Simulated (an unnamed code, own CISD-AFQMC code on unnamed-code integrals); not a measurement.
HGa, SMILES `[GaH]` (excited triplet) (charge 0, multiplicity 3). This triplet is an excited state, 2.07 eV above the relaxed singlet at the level composite: frozen-core CCSD(T) with HF/cc-pV5Z and the correlation energy extrapolated as X^-3 from cc-pVQZ and cc-pV5Z, plus CCSDT(Q) minus CCSD(T) in cc-pVTZ // B3LYP-D3(BJ)/def2-TZVP (unnamed code).

Z-matrix (Å, degrees):
```
Ga
H 1 1.6247
```
Charge 0, spin multiplicity 3.

Frozen-core correlation energies in cc-pVTZ at a geometry from B3LYP-D3(BJ)/def2-TZVP, on an HF energy of -1923.78596 Ha (<S^2> = 2.02). Wave-function levels are from the unnamed code, the walk from an own CISD-AFQMC code on the unnamed code integrals (time step 0.005/Ha, trial state from CCSD amplitudes, largest double 0.06).

```
level     correlation energy (mHa)
--------  ------------------------
MP2                         -114.1
CCSD                        -126.6
CCSD(T)                     -133.5
CCSDT(Q)                    -133.3
```

**Question.** What correlation energy does phaseless AFQMC give, and where does it lie among these levels?

**Answer.** -133.0 ± 0.1 mHa (one standard error). AFQMC minus each level: MP2 -18.9 mHa, CCSD -6.3 mHa, CCSD(T) +0.5 mHa, CCSDT(Q) +0.3 mHa.
